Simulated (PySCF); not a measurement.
Gas-phase reaction: SnH₄ + 2 HCl → SnH₂Cl₂ + 4 H

Energies from PySCF (xtb for GFN2), thermal terms from the rigid-rotor harmonic-oscillator model, ideal gas at 1 bar. † marks an energy on the PBE0/def2-TZVP geometry and frequencies; other levels use their own. MP2 freezes the core. Open shells (unrestricted): H (multiplicity 2); the rest are closed-shell singlets. GFN2 has no spin-polarisation term. B3LYP is the form with VWN-RPA correlation. Sn: scalar-relativistic def2 core potential, no spin-orbit coupling. SnH₂Cl₂: computed as isolated molecules; such fragments, hydroxides, amides, oligomers or adducts are transient or little studied in the gas. MP2 isn't extrapolated to the basis-set limit; its ΔH°(298 K) is 641.6 kJ in def2-SVP and 671.7 kJ in def2-TZVPP. The harmonic model lacks anharmonicity and excited electronic states, which grow with temperature; levels with a mode under 35 cm⁻¹ are left out. Soft modes under 120 cm⁻¹ make the harmonic entropy rough for SnH₂Cl₂.

ΔH° and ΔS° at 298 K: B3LYP/def2-TZVP† 732 kJ, 171 J/K; BLYP/def2-TZVP† 723 kJ, 171 J/K; GFN2-xTB 884 kJ, 179 J/K; HF/def2-TZVP† 513 kJ, 171 J/K; MP2/def2-TZVPP† 672 kJ, 171 J/K; PBE/def2-SVP 677 kJ, 172 J/K.

Question: With the heat capacities included, give log10 K (1 bar) at 500, 800, 1000, 1200, 2500 K from B3LYP/def2-TZVP†, BLYP/def2-TZVP†, GFN2-xTB, HF/def2-TZVP†, MP2/def2-TZVPP†, PBE/def2-SVP.

Answer: 
| T (K) | B3LYP/def2-TZVP† | BLYP/def2-TZVP† | GFN2-xTB | HF/def2-TZVP† | MP2/def2-TZVPP† | PBE/def2-SVP |
|---|---|---|---|---|---|---|
| 500 | -67.3 | -66.3 | -82.7 | -44.4 | -60.9 | -61.4 |
| 800 | -38.0 | -37.4 | -47.4 | -23.7 | -34.1 | -34.4 |
| 1000 | -28.1 | -27.7 | -35.5 | -16.7 | -25.0 | -25.2 |
| 1200 | -21.5 | -21.1 | -27.6 | -12.0 | -18.9 | -19.1 |
| 2500 | -4.0 | -3.8 | -6.6 | 0.6 | -2.7 | -2.8 |
